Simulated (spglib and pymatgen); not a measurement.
Rb2LiTmCl6 in Fm-3m

Space group Fm-3m (No. 225); a = 10.410 Å, b = 10.410 Å, c = 10.410 Å, α = 90.00°, β = 90.00°, γ = 90.00°

```
atom  site  symmetry       x       y       z
----  ----  --------  ------  ------  ------
Rb      8c      -43m  0.2500  0.2500  0.2500
Li      4b      m-3m  0.5000  0.5000  0.5000
Tm      4a      m-3m  0.0000  0.0000  0.0000
Cl     24e      4m.m  0.0000  0.0000  0.2497
```

Q: Decompose the zone-centre vibrations into irreducible representations and say which are IR or Raman active.

A: Point group m-3m, 10 atoms in the primitive cell, 30 modes. Γ = A1g + Eg + T1g + 2T2g + 5T1u + T2u. Acoustic: T1u. IR active: 4T1u. Raman active: A1g + Eg + 2T2g. Silent: T1g + T2u. (Labels as in phonopy's character tables, standard setting.)

Structure: Materials Project mp-1113971, relaxed with DFT. Analysis: spglib and pymatgen, 0.01 Å.
